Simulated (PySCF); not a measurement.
HfOCl2, SMILES [O]=[Hf]([Cl])[Cl], multiplicity 1. Geometry optimised at PBE-D3(BJ)/def2-SVP. The spin state was assumed, not searched. The def2 effective core potentials stand for the cores of Hf; spin–orbit coupling is left out.

Problem. Give the equilibrium geometry at PBE-D3(BJ)/def2-SVP (PySCF confirms it by a frequency run) as a Z-matrix, and its point group. (Estimate from the structure and the level; the computed values follow.)

Solution. point group Cs.
```
Hf
O 1 1.7639
Cl 1 2.3724 2 108.65
Cl 1 2.3724 2 108.65 3 -125.92
```
Charge 0, spin multiplicity 1.
